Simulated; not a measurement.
Parameter sweep on GaAs (Imm2, 2 atoms in the cell)

```
CELL_PARAMETERS angstrom
     -2.61246     2.62188     1.47501
      2.61246    -2.62188     1.47501
      2.61246     2.62188    -1.47501
ATOMIC_POSITIONS crystal
  Ga 0.64939 0.14939 0.50000
  As 0.90509 0.90509 0.00000
```

Base run A: LDA (PW92), default PAW files made with PBE, self-consistent single point.

Its settings: basis.ecutwfc = 420 eV; kpoints.mp_grid.grid = 9 9 9; hamiltonian.xc = lda; hamiltonian.pseudopotentials = {kind: paw} (the program's default PAW files); scf.occupations.method = cold; scf.occupations.width = 0.272 eV.

The starting cell comes from a database of computed structures (which also holds hypothetical and non-ambient phases and stackings), without a prior relaxation at this level. Its lattice was rescaled by a random factor within 2.5 % of one. In the base run, with a pressure of about -8 GPa the cell is away from its equilibrium volume at this level. The program's pressure includes its estimate of the finite-basis (Pulay) stress. The run gives no clean gap (levels at the Fermi energy touch, overlap or are partly filled at this smearing), which alone does not show that the compound is a metal.

ΔF is the free energy per atom less that of run A. 

Run A gave: pressure (GPa) -7.87; iterations 8.

Runs:
- B: scf.mixing.algorithm, scf.mixing.ndim = anderson, default
- C: scf.mixing.algorithm, scf.mixing.ndim = anderson, 2
- D: scf.mixing.algorithm, scf.mixing.ndim = broyden, default
- E: scf.mixing.algorithm, scf.mixing.ndim = broyden, 2
- F: scf.mixing.algorithm, scf.mixing.ndim = msr1, default
- G: scf.mixing.algorithm, scf.mixing.ndim = msr1, 1

Question: Which runs reach the base run's state, and which is quickest in iterations?

Answer: Runs B, C, D, E, F, G ended on the same solution as A (within 1 meV/atom). The fewest iterations to that state were 7 (B, D); the most were 16.

| run | ΔF (meV/atom) | pressure (GPa) | iterations |
|---|---|---|---|
| A | 0.00 | -7.87 | 8 |
| B | 0.00 | -7.87 | 7 |
| C | 0.00 | -7.87 | 9 |
| D | 0.00 | -7.87 | 7 |
| E | 0.00 | -7.87 | 9 |
| F | 0.00 | -7.87 | 8 |
| G | 0.00 | -7.87 | 16 |

Keys are those of the program.
